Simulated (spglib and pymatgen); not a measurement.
## BaLi2(MgSi)2 in R-3m

Space group R-3m, hexagonal axes (No. 166); a = 4.581 Å, b = 4.581 Å, c = 26.164 Å, α = 90.00°, β = 90.00°, γ = 120.00°

```
atom  site  symmetry       x       y       z
----  ----  --------  ------  ------  ------
Ba      3a       -3m  0.0000  0.0000  0.0000
Li      6c        3m  0.0000  0.0000  0.4296
Mg      6c        3m  0.0000  0.0000  0.1357
Si      6c        3m  0.0000  0.0000  0.2421
```

### Question
Decompose the zone-centre vibrations into irreducible representations and say which are IR or Raman active.

### Answer
Point group -3m, 7 atoms in the primitive cell, 21 modes. Γ = 3A1g + 3Eg + 4A2u + 4Eu. Acoustic: A2u + Eu. IR active: 3A2u + 3Eu. Raman active: 3A1g + 3Eg. Silent: none. (Labels as in phonopy's character tables, standard setting.)

Coordinates from mp-570771 of the Materials Project (computed, not measured). By spglib and pymatgen, symprec 0.01 Å.
